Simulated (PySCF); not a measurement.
Gas-phase reaction: 2 SO₃ + 6 F₂ = 2 SF₆ + 3 O₂

Energies from PySCF, thermal terms from the rigid-rotor harmonic-oscillator model, ideal gas at 1 bar. The comparison is the NASA 1993 polynomial table, which mixes measured and estimated data. † marks an energy on the PBE0/def2-TZVP geometry and frequencies; other levels use their own. 6-31G* has spherical d functions here. Open shells (unrestricted): O₂ (multiplicity 3); the rest are closed-shell singlets. B3LYP is the form with VWN-RPA correlation.

B3LYP/6-31G* gives ΔH°(298 K) = -1742.3 kJ.

### Question
What does ωB97X-V/def2-TZVP† give, and where does the table lie?

### Answer
ωB97X-V/def2-TZVP†: -1780.4 kJ. Table: -1649.5 kJ.
